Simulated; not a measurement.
Input:
A basis named .json is the Basis Set Exchange file of that set.

Input for the program:
```yaml
crystal:
  periodic: [false, false, false]
  atoms:
    - {symbol: Si, position_ang: [-0.04102176, -0.02970692, 0.85595167]}
    - {symbol: Cl, position_ang: [-0.03541777, 1.94369848, -0.17002864]}
    - {symbol: Cl, position_ang: [1.70985171, -0.92195320, -0.18584224]}
    - {symbol: Cl, position_ang: [-1.64065132, -0.99728075, -0.34903050]}
basis:
  gaussian:
    orbitals: cc-pV_T+d_Z.json
hamiltonian:
  xc: pbe
total_charge: -1
magnetization: {spin_polarized: false}
correlation: {method: rpa, electrons: outside_noble_gas}
```

Task: Predict the final energy.

Result: -1668.78150 Eh (RPA@PBE/cc-pV(T+d)Z). The basis has 156 functions.

It need not be the lowest isomer of its formula. Whether it binds its extra electron was not tested at this geometry.
